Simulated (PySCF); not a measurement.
Gas-phase reaction: Ge2H6 + 3 F2 = 2 GeHF3 + 4 H

Computed with PySCF and rigid-rotor harmonic-oscillator thermochemistry at 1 bar. † marks an energy on the PBE0/def2-TZVP geometry and frequencies. MP2 and CCSD(T) freeze the core. Open shells (unrestricted): H (multiplicity 2); the rest are closed-shell singlets. Ge: all electrons, no relativistic terms. GeHF3: computed as isolated molecules; such fragments, hydroxides, amides, oligomers or adducts are transient or little studied in the gas. MP2 isn't extrapolated to the basis-set limit; its ΔH°(298 K) is -1206.6 kJ in def2-SVP and -1219.3 kJ in def2-TZVPP. CCSD(T) isn't extrapolated to the basis-set limit; its ΔH°(298 K) is -1045.6 kJ in def2-SVP and -1064.9 kJ in def2-TZVPP. The harmonic model lacks anharmonicity and excited electronic states, which grow with temperature; levels with a mode under 35 cm⁻¹ are left out. Internal rotation in Ge2H6 is treated as a harmonic vibration of one conformer, which makes the entropy rough.

```csv
level,"ΔE electronic, kJ","ΔH°(298 K), kJ","ΔS°(298 K), J/K","ΔG°(2500 K), kJ"
BLYP/def2-TZVP†,-909,-958,143,-1425
CCSD(T)/def2-TZVPP†,-1016,-1065,143,-1532
MP2/def2-SVP†,-1158,-1207,143,-1674
MP2/def2-TZVPP†,-1170,-1219,143,-1686
PBE/def2-TZVP†,-927,-976,143,-1443
PBE0/def2-QZVP†,-1022,-1071,143,-1538
PBE0/def2-SVP†,-970,-1019,143,-1486
ωB97X-V/def2-TZVP†,-1012,-1061,143,-1528
```
ΔH° is lowest at MP2/def2-TZVPP† and highest at BLYP/def2-TZVP†. No reference value is set beside these.
